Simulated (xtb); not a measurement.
Job for xtb: GFN2-xTB on C4H10O (SMILES CCOCC).

```
$ xtb mol.xyz --gfn 2 --sp --chrg 0 --uhf 0
15

C      2.32837283     0.55080523    -0.36790296
C      1.21725393    -0.32123143     0.17546165
O     -0.02621653     0.26438317    -0.15969478
C     -1.13816699    -0.47488639     0.30779738
C     -2.40661631     0.23693915    -0.11007621
H      2.24928372     0.63987781    -1.45216736
H      2.27502838     1.55150448     0.06287273
H      3.30172938     0.12039556    -0.12547582
H      1.30115887    -0.41970232     1.26762151
H      1.27833484    -1.33468168    -0.24733215
H     -1.08971648    -0.56950646     1.40245140
H     -1.11070610    -1.49292846    -0.10739647
H     -3.28281328    -0.31225048     0.23937482
H     -2.45945094     0.31857490    -1.19651882
H     -2.43747530     1.24270694     0.31098507
```

The head of its log:

```
[...]
           -------------------------------------------------
          |                Calculation Setup                |
           -------------------------------------------------



           -------------------------------------------------
          |                 G F N 2 - x T B                 |
           -------------------------------------------------

        Reference                      10.1021/acs.jctc.8b01176
      * Hamiltonian:
        H0-scaling (s, p, d)           1.850000    2.230000    2.230000
        zeta-weighting                 0.500000
      * Dispersion:
        s8                             2.700000
        a1                             0.520000
        a2                             5.000000
        s9                             5.000000
      * Repulsion:
        kExp                           1.500000    1.000000
        rExp                           1.000000
      * Coulomb:
        alpha                          2.000000
        third order                    shell-resolved
        anisotropic                    true
        a3                             3.000000
        a5                             4.000000
        cn-shift                       1.200000
        cn-exp                         4.000000
        max-rad                        5.000000


          ...................................................
          :                      SETUP                      :
          :.................................................:
          :  # basis functions                  30          :
          :  # atomic orbitals                  30          :
          :  # shells                           20          :
          :  # electrons                        32          :
          :  max. iterations                   250          :
          :  Hamiltonian                  GFN2-xTB          :
          :  restarted?                      false          :
          :  GBSA solvation                  false          :
          :  PC potential                    false          :
          :  electronic temp.          300.0000000     K    :
          :  accuracy                    1.0000000          :
          :  -> integral cutoff          0.2500000E+02      :
          :  -> integral neglect         0.1000000E-07      :
          :  -> SCF convergence          0.1000000E-05 Eh   :
          :  -> wf. convergence          0.1000000E-03 e    :
          :  Broyden damping             0.4000000          :
          :  net charge                          0          :
          :  unpaired electrons                  0          :
          ...................................................

 iter      E             dE          RMSdq      gap      omega  full diag
   1    -17.8750405 -0.178750E+02  0.377E+00   11.67       0.0  T
   2    -17.9263345 -0.512941E-01  0.193E+00   11.12       1.0  T
```

**Question.** What total energy does the run end on?

**Answer.** -17.7202 hartree.
